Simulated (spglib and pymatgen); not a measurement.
## LaPr(MnSi)4 structure problem

LaPr(MnSi)$_{4}$: tetragonal, a = 3.9966 Å, b = 3.9966 Å, c = 10.5884 Å, α = 90.00°, β = 90.00°, γ = 90.00°.

Question: Give the spacings of the planes (-1 -2 3) and (320) and the angle between them.

Answer: d(-1 -2 3) = 1.595 Å, d(320) = 1.108 Å, angle between normals 140.8°; both lie in the zone [-6 9 4].

Question: Compute d for (023) and (332) and their interplanar angle.

Answer: d(023) = 1.739 Å, d(332) = 0.927 Å, angle between normals 46.2°; both lie in the zone [-5 9 -6].

Question: Compute d for (0 3 -2) and (131) and their interplanar angle.

Answer: d(0 3 -2) = 1.292 Å, d(131) = 1.255 Å, angle between normals 27.8°; both lie in the zone [9 -2 -3].

Structure: Materials Project mp-1222827, relaxed with DFT. By spglib and pymatgen, symprec 0.01 Å.
